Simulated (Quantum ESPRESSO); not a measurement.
Converging the SCF threshold: Ca2Si (I4mm, 3 atoms in the cell)

```xyz
3
Lattice="0.0000 3.5673 3.5673 3.5673 0.0000 3.5673 3.5673 3.5673 0.0000" Properties=species:S:1:pos:R:3 pbc="T T T"
Ca     5.3510     5.3510     5.3510
Ca     1.7837     1.7837     1.7837
Si     0.0000     0.0000     0.0500
```

Level of theory: PBEsol, PseudoDojo standard norm-conserving (PBESOL) pseudopotentials (plane waves; Quantum ESPRESSO 7.5).

Base settings: ecutwfc = 70 Ry; occupations = smearing; smearing = fermi-dirac; degauss = 0.0036749 Ry; potentials = {Ca: Ca.upf, Si: Si.upf}; K_POINTS = automatic 4 4 4 0 0 0; conv_thr = 1e-10 Ry.

The mesh stays at the base's, so the ladder's end is converged at best in this setting alone.

Only quantities that move along the ladder and can be compared are tabulated.

The count of work is k-points × plane waves × bands × iterations; it is no time. 

The starting cell comes from a database of computed structures (which also holds hypothetical and non-ambient phases and stackings), without a prior relaxation at this level. Its lattice was rescaled by up to half a per cent. One atom was moved a little off its site on purpose. Another mesh or the band path of this cell gives a smaller gap, so this value is not converged in the mesh.

```csv
conv_thr,free energy less the last step's (meV/atom),pressure (GPa),gap on the mesh (eV),count of work / last
0.0073 Ry,4.78,-0.63,0.543,0.23
0.00073 Ry,0.13,-0.77,0.490,0.38
7.3e-05 Ry,0.13,-0.77,0.490,0.38
7.3e-06 Ry,0.00,-0.72,0.487,0.54
7.3e-07 Ry,0.00,-0.72,0.487,0.54
7.3e-08 Ry,0.00,-0.72,0.487,0.54
7.3e-09 Ry,0.00,-0.74,0.487,0.69
7.3e-10 Ry,0.00,-0.74,0.487,0.77
1e-10 Ry,0.00,-0.74,0.487,0.77
7.3e-12 Ry,0.00,-0.74,0.487,0.85
7.3e-14 Ry,0.00,-0.74,0.487,1.0
```

Coarsest conv_thr that holds the pressure within 0.05 GPa of the last step, with all finer ones: 0.00073 Ry, at 0.38 of the last step's count of work; the step before is off by 0.11 GPa.

Coarsest conv_thr that holds the free energy within 0.5 meV/atom of the last step, with all finer ones: 0.00073 Ry, at 0.38 of the last step's count of work; the step before is off by 4.8 meV/atom.

Coarsest conv_thr that holds the gap on the mesh within 0.05 eV of the last step, with all finer ones: 0.00073 Ry, at 0.38 of the last step's count of work; the step before is off by 0.056 eV.
